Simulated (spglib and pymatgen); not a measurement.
YbSnIr in P-62m

```cif
data_Ir3Sn3Yb3
_chemical_formula_sum 'Yb3 Sn3 Ir3'
_space_group_name_H-M_alt 'P-62m'
_space_group_IT_number 189
_space_group_name_Hall 'P -6 -2'
_cell_length_a 7.29851
_cell_length_b 7.29851
_cell_length_c 4.18858
_cell_angle_alpha 90.000
_cell_angle_beta 90.000
_cell_angle_gamma 120.000
loop_
_atom_site_label
_atom_site_type_symbol
_atom_site_symmetry_multiplicity
_atom_site_Wyckoff_symbol
_atom_site_fract_x
_atom_site_fract_y
_atom_site_fract_z
_atom_site_occupancy
Yb1 Yb 3 g 0.59222 0.59222 0.50000 1
Sn1 Sn 3 f 0.25838 0.25838 0.00000 1
Ir1 Ir 2 c 0.33333 0.66667 0.00000 1
Ir2 Ir 1 b 0.00000 0.00000 0.50000 1
```

Problem. What layers does a cut along (100) meet, and what is the surface unit cell?

Solution. Surface mesh 4.189 Å × 7.299 Å, angle 90.0°, area 30.57 Å². The stacking repeats (up to a lateral shift) every 6.321 Å. Layers (atoms within 0.1 Å grouped), per mesh:

| layer | height (Å) | atoms | gap to next (Å) |
|---|---|---|---|
| 1 | 0.00 | Sn | 0.47 |
| 2 | 0.47 | Ir | 0.47 |
| 3 | 0.94 | Yb | 1.17 |
| 4 | 2.11 | Yb | 0.47 |
| 5 | 2.58 | Ir | 0.47 |
| 6 | 3.05 | Sn | 1.63 |
| 7 | 4.69 | Sn Yb Ir | 1.63 |

Structure: Materials Project mp-1079709, relaxed with DFT. (spglib and pymatgen; tolerance 0.01 Å.)
